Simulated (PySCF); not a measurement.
Gas-phase reaction: SrCl + BrCl ⇌ SrBr + 2 Cl

Computed with PySCF and rigid-rotor harmonic-oscillator thermochemistry at 1 bar. † marks an energy on the PBE0/def2-TZVP geometry and frequencies; other levels use their own. Open shells (unrestricted): SrCl (multiplicity 2), SrBr (multiplicity 2), Cl (multiplicity 2); the rest are closed-shell singlets. Spin-orbit splitting is ignored; it lowers the true energy and changes the entropy of Cl. Sr: scalar-relativistic def2 core potential, no spin-orbit coupling. Br: all electrons, no relativistic terms.

PBE/def2-TZVP† gives ΔH°(298 K) = 304 kJ.

Problem. What do PBE/def2-SVP, ωB97M-V/def2-TZVP†, BLYP/def2-TZVP† give?

Solution. PBE/def2-SVP: 301 kJ; ωB97M-V/def2-TZVP†: 281 kJ; BLYP/def2-TZVP†: 274 kJ. For scale, ΔH°(298 K) is 304 kJ at this level, 281 kJ at ωB97M-V/def2-TZVP†, and runs from 101 to 375 kJ over the 18 levels computed.
